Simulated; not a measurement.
**Au(100) / 3 layers Fe(100) / Au(100): resistance against film thickness**

Wanted: interface resistance and thickness dependence for Au(100) / 3 layers Fe(100) / Au(100).

Calculated with an electronic-structure code; plane-wave DFT, PBE, PAW files, collinear spin; ballistic transport by layer matching (Landauer), zero bias; PAW set soft_1.

This is a report of a sequence of runs, with most program output left out.

### 1. Set-up

The cell holds 12 atoms: 9 Au and 3 Fe. Cell: a = 2.884 Å, b = 2.884 Å, c = 22.601 Å, α = 90.0°, β = 90.0°, γ = 90.0°. It derives from Au and Fe. Regions: lead, 9 atoms (9 Au); films, 3 atoms (3 Fe). The structure is stacked along c, and the current runs across the ab planes.

### 2. With 3 layers

The film is laid into the lead at the lead's in-plane lattice, and the cell closes on the lead's own image. The mesh across the current, 26×26, is finer than the density's, because channels open and close sharply across the zone. Energies from -1 to 1 eV in steps of 0.036 eV cover the slope of the Fermi function at 300 K, so the program can form a conductance.

Contents of input.yaml:

```yaml
crystal:
  lattice:
    - [2.8837582304, 0.0, 0.0]
    - [0.0, 2.8837582304, 0.0]
    - [0.0, 0.0, 22.6005641604]
  atoms:
    - { symbol: Au, position: [0.0, 0.0, 0.0451122588] }
    - { symbol: Au, position: [0.5, 0.5, 0.1353367765] }
    - { symbol: Au, position: [0.0, 0.0, 0.2255612941] }
    - { symbol: Au, position: [0.5, 0.5, 0.3157858118] }
    - { symbol: Fe, position: [0.0, 0.0, 0.3922279608], spin: 3.0 }
    - { symbol: Fe, position: [0.5, 0.5, 0.4548877412], spin: 3.0 }
    - { symbol: Fe, position: [0.0, 0.0, 0.5175475216], spin: 3.0 }
    - { symbol: Au, position: [0.5, 0.5, 0.5939896706] }
    - { symbol: Au, position: [0.0, 0.0, 0.6842141882] }
    - { symbol: Au, position: [0.5, 0.5, 0.7744387059] }
    - { symbol: Au, position: [0.0, 0.0, 0.8646632235] }
    - { symbol: Au, position: [0.5, 0.5, 0.9548877412] }
magnetization:
  spin_polarized: true
kpoints:
  mp_grid: { grid: [13, 13, 2] }
hamiltonian:
  xc: pbe
  pseudopotentials: { kind: paw, paw: { folder: soft_1 } }
scf:
  occupations: { method: fermi_dirac, width: 0.1 }
output:
  transmission: { leads: [[0, 1]], kmesh: [26, 26], e_range: [-1.0, 1.0], de: 0.036 }
  write_potential: true
  write_density: true
  volumetric_format: npy
  elf: true
```

Launch:

```bash
dft run input.yaml --threads 4 --pin off --max-ram 8192MiB --backend cpu --events-out ev --progress --plain --runs-dir out
```

Wall time 4.5 min (4 threads of AMD EPYC 9R14 (Zen 4), shared host); peak memory 2.2 GiB; 16 min of CPU time.

This step gave:

```yaml
free_energy: -131801.7904 eV
energy_at_zero_smearing: -131801.7003 eV
fermi_energy: 20.31 eV
magnetization: 8.082 μB
absolute_magnetization: 8.530 μB
cell_area: 8.316 Å²
step_of_the_lead_s_potential: 2.2 meV
ballistic_conductance_of_the_lead: 8.82e14 S/m²
estimated_errors_of_the_lead_s_conductance: 0, 5, 0.4 % (band edges, k-mesh, distance from neutral)
lead_conductance_per_cell: 0.9466 G₀
conductance_of_the_junction: 5.53e14 S/m²
junction_conductance_per_cell: 0.5938 G₀
estimated_errors_of_the_junction_s_conductance: 0.1, 0, 5.7, 0.9, 0.3 % (energy step, band edges, k-mesh, leads' steps, distance from neutral)
area_resistance_that_the_stack_adds_contact_term_taken_off_spin_by_spin: 0.06985 fΩ m²
```

Per spin. Table of transmission, zone mean by energy, zero at the Fermi level:

```csv
energy (eV),T up,T down
-1.000,0.657,0.297
-0.964,0.661,0.299
-0.892,0.659,0.285
-0.856,0.666,0.292
-0.784,0.667,0.314
-0.748,0.709,0.346
-0.676,0.747,0.367
-0.640,0.740,0.369
-0.568,0.771,0.303
-0.532,0.791,0.311
-0.460,0.833,0.280
-0.424,0.849,0.259
-0.352,0.866,0.235
-0.316,0.866,0.233
-0.244,0.872,0.208
-0.208,0.883,0.217
-0.136,0.900,0.211
-0.100,0.904,0.243
-0.028,0.917,0.281
0.008,0.920,0.265
0.080,0.920,0.266
0.116,0.929,0.260
0.188,0.944,0.302
0.224,0.941,0.318
0.296,0.948,0.316
0.332,0.950,0.318
0.404,0.941,0.369
0.440,0.945,0.380
0.512,0.940,0.361
0.548,0.950,0.402
0.620,0.952,0.470
0.656,0.954,0.489
0.728,0.958,0.508
0.764,0.960,0.512
0.836,0.951,0.424
0.872,0.962,0.407
0.944,0.973,0.372
0.980,0.979,0.385
```

Per spin. Table of open channels, zone mean by energy, zero at the Fermi level:

```csv
energy (eV),lead up,lead down
-1.000,0.818,0.818
-0.964,0.842,0.842
-0.892,0.842,0.842
-0.856,0.824,0.824
-0.784,0.848,0.848
-0.748,0.859,0.859
-0.676,0.871,0.871
-0.640,0.871,0.871
-0.568,0.889,0.889
-0.532,0.901,0.901
-0.460,0.901,0.901
-0.424,0.913,0.913
-0.352,0.913,0.913
-0.316,0.895,0.895
-0.244,0.895,0.895
-0.208,0.919,0.919
-0.136,0.930,0.930
-0.100,0.930,0.930
-0.028,0.942,0.942
0.008,0.942,0.942
0.080,0.966,0.966
0.116,0.966,0.966
0.188,0.978,0.978
0.224,0.978,0.978
0.296,1.01,1.01
0.332,0.996,0.996
0.404,0.984,0.984
0.440,0.984,0.984
0.512,0.978,0.978
0.548,0.990,0.990
0.620,1.00,1.00
0.656,1.00,1.00
0.728,1.01,1.01
0.764,1.03,1.03
0.836,1.01,1.01
0.872,1.02,1.02
0.944,1.03,1.03
0.980,1.04,1.04
```

Transmission over k1 and k2. At 0.0080 eV from the Fermi level, spin up.

Ten even steps from '0' (0.00) to '9' (1.82):
```
00034555555545455555554300
00445555555555555555555440
03455555555555555555555543
04555555555555555555555554
05555555555555555555555555
05555555555555555555555555
05555555555555555555555555
85555555555555555555555555
95555555555555555555555555
95555555555555555555555555
05555555555555555555555555
04555555555554555555555554
05555555555544455555555555
04555555555554555555555554
05555555555555555555555555
95555555555555555555555555
95555555555555555555555555
85555555555555555555555555
05555555555555555555555555
05555555555555555555555555
05555555555555555555555555
04555555555555555555555554
03455555555555555555555543
00445555555555555555555440
00034555555545455555554300
00000000899000009980000000
```
Columns: k1 (b1) from -0.5 to 0.462; rows upwards: k2 (b2) from -0.5 to 0.462.

Open channels over k1 and k2. At 0.0080 eV from the Fermi level, spin up.

Values, 12 rows by 16 columns, each cell a mean:
```
0.03 0.50 1.00 1.00 1.00 1.00 1.00 1.00 1.00 1.00 1.00 1.00 1.00 1.00 0.89 0.25
0.38 1.00 1.00 1.00 1.00 1.00 1.00 1.00 1.00 1.00 1.00 1.00 1.00 1.00 1.00 1.00
0.38 1.00 1.00 1.00 1.00 1.00 1.00 1.00 1.00 1.00 1.00 1.00 1.00 1.00 1.00 1.00
1.33 1.00 1.00 1.00 1.00 1.00 1.00 1.00 1.00 1.00 1.00 1.00 1.00 1.00 1.00 1.00
1.14 1.00 1.00 1.00 1.00 1.00 1.00 1.00 1.00 1.00 1.00 1.00 1.00 1.00 1.00 1.00
0.38 1.00 1.00 1.00 1.00 1.00 1.00 1.00 1.00 1.00 1.00 1.00 1.00 1.00 1.00 1.00
0.48 1.00 1.00 1.00 1.00 1.00 1.00 1.00 1.00 1.00 1.00 1.00 1.00 1.00 1.00 1.00
1.62 1.00 1.00 1.00 1.00 1.00 1.00 1.00 1.00 1.00 1.00 1.00 1.00 1.00 1.00 1.00
0.76 1.00 1.00 1.00 1.00 1.00 1.00 1.00 1.00 1.00 1.00 1.00 1.00 1.00 1.00 1.00
0.38 1.00 1.00 1.00 1.00 1.00 1.00 1.00 1.00 1.00 1.00 1.00 1.00 1.00 1.00 1.00
0.24 0.91 1.00 1.00 1.00 1.00 1.00 1.00 1.00 1.00 1.00 1.00 1.00 1.00 1.00 0.76
0.00 0.13 0.54 0.54 0.61 1.46 1.25 0.54 0.54 0.68 1.46 1.18 0.54 0.54 0.43 0.03
```
Columns: k1 (b1) from -0.5 to 0.462; rows upwards: k2 (b2) from -0.5 to 0.462.

Transmission over k1 and k2. At 0.0080 eV from the Fermi level, spin down.

Ten even steps from '_' (0.000) to '@' (0.994):
```
______::..____..::::..@@######@@..::::..____..::____
____::....______##__::@@@@@@@@@@::__##______....::__
__::....________++__@@::**%%**::@@__++________....::
__....______________**..______..**______________....
__________________--**::______::**--________________
__________________::%%**______**%%::________________
__..________________@@@@::__::@@@@________________..
::::##++____________..@@%%==%%@@..____________++##::
%%::______--::________==::__::==________::--______::
....::@@****%%@@..______@@##@@______..@@%%****@@::..
__@@@@::..::**@@@@==____..##..____==@@@@**::..::@@@@
__##@@**______::%%::@@..__..__..@@::%%::______**@@##
__##@@%%________==__####..__..####__==________%%@@##
__##@@**______::%%::@@..__..__..@@::%%::______**@@##
__@@@@::..::**@@@@==____..##..____==@@@@**::..::@@@@
....::@@****%%@@..______@@##@@______..@@%%****@@::..
%%::______--::________==::__::==________::--______::
::::##++____________..@@%%==%%@@..____________++##::
__..________________@@@@::__::@@@@________________..
__________________::%%**______**%%::________________
__________________--**::______::**--________________
__....______________**..______..**______________....
__::....________++__@@::**%%**::@@__++________....::
____::....______##__::@@@@@@@@@@::__##______....::__
______::..____..::::..@@######@@..::::..____..::____
________________::%%..__________..%%::______________
```
Columns: k1 (b1) from -0.5 to 0.462; rows upwards: k2 (b2) from -0.5 to 0.462.

Spin density in the ca plane at fractional y = 0.000, with atoms of Au and Fe within 0.2 Å of it.

Ten even steps from '0' (0.0 e/Å³) to '9' (5.0 e/Å³), each cell a mean:
```
00000000000000000000000265100002741000000000
00000000000000000000000011000000110000000000
00000000000000000000000000000000000000000000
00000000000000000000000000000000000000000000
00000000000000000000000000000000000000000000
00000000000000000000000000000000000000000000
00000000000000000000000133000001320000000000
00000000000000000000000398200004961000000000
```
Columns run along c (16.0 Å, from fractional 0.00 to 0.71 of the cell), rows up along a (2.9 Å). Atoms in or near the plane, at fractional coordinates: Au at (0.05, 0.00), Au at (0.23, 0.00), Fe at (0.39, 0.00), Fe at (0.52, 0.00), Au at (0.68, 0.00).

Electrostatic potential energy in the ca plane at fractional y = 0.000, with atoms of Au and Fe within 0.2 Å of it. With pseudopotentials it is smooth inside the atoms' cores, unlike the true potential.

Ten even steps from '0' (-34 eV) to '9' (23 eV), each cell a mean:
```
62001599999831014899996100289961003899997200
85224899999963237999998523699985236999998522
98778999999987779999999888999998889999999877
99999999999999999999999999999999999999999999
99889999999998899999999999999999999999999988
97446899999975458999999755899997568999999754
73112699999841115899997301489972014899997311
61001599999730013899996100179950002799996200
```
Columns run along c (16.0 Å, from fractional 0.00 to 0.71 of the cell; values clipped at the 3rd and 97th percentile), rows up along a (2.9 Å). Atoms in or near the plane, at fractional coordinates: Au at (0.05, 0.00), Au at (0.23, 0.00), Fe at (0.39, 0.00), Fe at (0.52, 0.00), Au at (0.68, 0.00).

Valence density in the ca plane at fractional y = 0.000, with atoms of Au and Fe within 0.2 Å of it. It is the smooth field of the valence electrons, not physical close to the nuclei.

Ten steps, logarithmic in the rise over the least value, from '0' (0 e/Å³) to '9' (27 e/Å³), each cell a mean:
```
36786310000257874100002698510137985100003678
24664200000135653100001355210013542000001456
11232100000012321000000111100011110000000123
00110000100001110001100000000000000011000011
01111000000011110000100011100001100001000111
13443100000124442000001233110012331000001344
25776310000146764100001577410125773100002577
36887410000257875200002799610137995100013688
```
Columns run along c (16.0 Å, from fractional 0.00 to 0.71 of the cell), rows up along a (2.9 Å). Atoms in or near the plane, at fractional coordinates: Au at (0.05, 0.00), Au at (0.23, 0.00), Fe at (0.39, 0.00), Fe at (0.52, 0.00), Au at (0.68, 0.00).

The lead's potential steps by 2.2 meV from period to period, small in itself. The program estimates the junction's conductance to 5.7 % from the k-mesh, 0.3 % from the leads' distance from neutral and 0.9 % from their steps.

By hand: 1/G − 1/G_lead = 1/0.5533 − 1/0.8819 = 0.674 fΩ m² with G in 10¹⁵ S/m²; the program, which takes the two spins apart, gives 0.0698.

### 3. With 5 layers, k-mesh 13×13×1, film layers 5

The stack now holds 5 film layers; the k-mesh follows the cell, and the energies span -0.27 to 0.27 eV.

System of this step: Au(100) / 5 layers Fe(100) / Au(100). The cell holds 14 atoms: 9 Au and 5 Fe. Its edges and angles: a = 2.884 Å, b = 2.884 Å, c = 25.433 Å, α = 90.0°, β = 90.0°, γ = 90.0°. It derives from Au and Fe. Regions: lead, 9 atoms (9 Au); films, 5 atoms (5 Fe). The structure is stacked along c, and the current runs across the ab planes.

Contents of input.yaml:

```yaml
crystal:
  lattice:
    - [2.8837582304, 0.0, 0.0]
    - [0.0, 2.8837582304, 0.0]
    - [0.0, 0.0, 25.432856934]
  atoms:
    - { symbol: Au, position: [0.0, 0.0, 0.0400883984] }
    - { symbol: Au, position: [0.5, 0.5, 0.1202651951] }
    - { symbol: Au, position: [0.0, 0.0, 0.2004419918] }
    - { symbol: Au, position: [0.5, 0.5, 0.2806187885] }
    - { symbol: Fe, position: [0.0, 0.0, 0.3485480698], spin: 3.0 }
    - { symbol: Fe, position: [0.5, 0.5, 0.4042298357], spin: 3.0 }
    - { symbol: Fe, position: [0.0, 0.0, 0.4599116016], spin: 3.0 }
    - { symbol: Fe, position: [0.5, 0.5, 0.5155933676], spin: 3.0 }
    - { symbol: Fe, position: [0.0, 0.0, 0.5712751335], spin: 3.0 }
    - { symbol: Au, position: [0.5, 0.5, 0.6392044148] }
    - { symbol: Au, position: [0.0, 0.0, 0.7193812115] }
    - { symbol: Au, position: [0.5, 0.5, 0.7995580082] }
    - { symbol: Au, position: [0.0, 0.0, 0.8797348049] }
    - { symbol: Au, position: [0.5, 0.5, 0.9599116016] }
magnetization:
  spin_polarized: true
kpoints:
  mp_grid: { grid: [13, 13, 1] }
hamiltonian:
  xc: pbe
  pseudopotentials: { kind: paw, paw: { folder: soft_1 } }
scf:
  occupations: { method: fermi_dirac, width: 0.1 }
output:
  transmission:
    leads: [[0, 1]]
    kmesh: [26, 26]
    e_range: [-0.27, 0.27]
    de: 0.036
  write_potential: true
  write_density: true
  volumetric_format: npy
```

Run time: 2.2 min. Hardware: 4 threads; peak memory 1.9 GiB; 8.4 min of CPU time.

Numbers from this step:

```yaml
free_energy: -140762.7630 eV
energy_at_zero_smearing: -140762.6389 eV
fermi_energy: 20.01 eV
magnetization: 12.83 μB
absolute_magnetization: 13.53 μB
step_of_the_lead_s_potential: 2.4 meV
lead_conductance_per_cell: 0.9471 G₀
conductance_of_the_junction: 5.15e14 S/m²
junction_conductance_per_cell: 0.5524 G₀
estimated_errors_of_the_junction_s_conductance: 0.2, 0, 5.8, 1, 0.9 % (energy step, band edges, k-mesh, leads' steps, distance from neutral)
area_resistance_that_the_stack_adds_contact_term_taken_off_spin_by_spin: 0.1031 fΩ m²
```

Per spin. Transmission, zone mean against energy, zero at the Fermi level:

```csv
energy (eV),T up,T down
-0.270,0.806,0.183
-0.234,0.831,0.183
-0.198,0.844,0.178
-0.162,0.849,0.164
-0.126,0.861,0.192
-0.090,0.881,0.176
-0.054,0.899,0.207
-0.018,0.904,0.191
0.018,0.907,0.220
0.054,0.917,0.191
0.090,0.919,0.208
0.126,0.922,0.210
0.162,0.925,0.207
0.198,0.922,0.224
0.234,0.928,0.199
0.270,0.938,0.199
```

The conductance of the junction is 5.1e14 S/m², 7.0 % under the 5.5e14 S/m² of the last finished run, no more than the error estimates, leads' steps apart, of 5.7 and 5.8 % together.

### 4. With 6 layers, k-mesh 13×13×1, film layers 6

The stack now holds 6 film layers; the k-mesh follows the cell, and the energies span -0.27 to 0.27 eV.

System of this step: Au(100) / 6 layers Fe(100) / Au(100). The cell holds 14 atoms: 8 Au and 6 Fe. Cell: a = 2.884 Å, b = 2.884 Å, c = 24.810 Å, α = 90.0°, β = 90.0°, γ = 90.0°. It derives from Au and Fe. Regions: lead, 8 atoms (8 Au); films, 6 atoms (6 Fe). The structure is stacked along c, and the current runs across the ab planes.

input.yaml, the sections that differ from step 3:

```yaml
crystal:
  lattice:
    - [2.8837582304, 0.0, 0.0]
    - [0.0, 2.8837582304, 0.0]
    - [0.0, 0.0, 24.8098783207]
  atoms:
    - { symbol: Au, position: [0.0, 0.0, 0.0410950222] }
    - { symbol: Au, position: [0.5, 0.5, 0.1232850666] }
    - { symbol: Au, position: [0.0, 0.0, 0.2054751109] }
    - { symbol: Au, position: [0.5, 0.5, 0.2876651553] }
    - { symbol: Fe, position: [0.0, 0.0, 0.3573001479], spin: 3.0 }
    - { symbol: Fe, position: [0.5, 0.5, 0.4143800887], spin: 3.0 }
    - { symbol: Fe, position: [0.0, 0.0, 0.4714600296], spin: 3.0 }
    - { symbol: Fe, position: [0.5, 0.5, 0.5285399704], spin: 3.0 }
    - { symbol: Fe, position: [0.0, 0.0, 0.5856199113], spin: 3.0 }
    - { symbol: Fe, position: [0.5, 0.5, 0.6426998521], spin: 3.0 }
    - { symbol: Au, position: [0.0, 0.0, 0.7123348447] }
    - { symbol: Au, position: [0.5, 0.5, 0.7945248891] }
    - { symbol: Au, position: [0.0, 0.0, 0.8767149334] }
    - { symbol: Au, position: [0.5, 0.5, 0.9589049778] }
# magnetization, kpoints, hamiltonian, scf, output: as in step 3
```

Wall time 2.2 min (4 threads); peak memory 1.9 GiB; 8.3 min of CPU time.

Numbers from this step:

| Property | Result |
| --- | --- |
| free energy | -132092.0581 eV |
| energy at zero smearing | -132091.9219 eV |
| Fermi energy | 19.82 eV |
| magnetization | 15.21 μB |
| absolute magnetization | 16.04 μB |
| step of the lead's potential | 5.4 meV |
| lead conductance per cell | 0.9470 G₀ |
| conductance of the junction | 4.90e14 S/m² |
| junction conductance per cell | 0.5260 G₀ |
| estimated errors of the junction's conductance | 0, 0, 6.4, 2.1, 0.9 % (energy step, band edges, k-mesh, leads' steps, distance from neutral) |
| area resistance that the stack adds (contact term taken off, spin by spin) | 0.1243 fΩ m² |

Per spin. Transmission, zone mean against energy, zero at the Fermi level:

```csv
energy (eV),T up,T down
-0.270,0.758,0.186
-0.234,0.809,0.200
-0.198,0.834,0.199
-0.162,0.861,0.181
-0.126,0.863,0.165
-0.090,0.864,0.144
-0.054,0.893,0.143
-0.018,0.896,0.156
0.018,0.899,0.143
0.054,0.908,0.180
0.090,0.909,0.204
0.126,0.906,0.192
0.162,0.908,0.154
0.198,0.920,0.156
0.234,0.930,0.215
0.270,0.935,0.205
```

The conductance of the junction is 4.9e14 S/m², 4.8 % under the 5.1e14 S/m² of the last finished run, within the error estimates, leads' steps apart, of 5.8 and 6.4 %.

[end of part 1 of 2]

[Logs are printed without paths, hosts, clocks, repeated set-up lines and the standing remarks that a program may print on its own settings, such as how far it seeks lower states.]

[Hosts, paths, dates, database ids (printed as entryN), source tags and the programs' standing remarks are cut or masked in the printed files.]
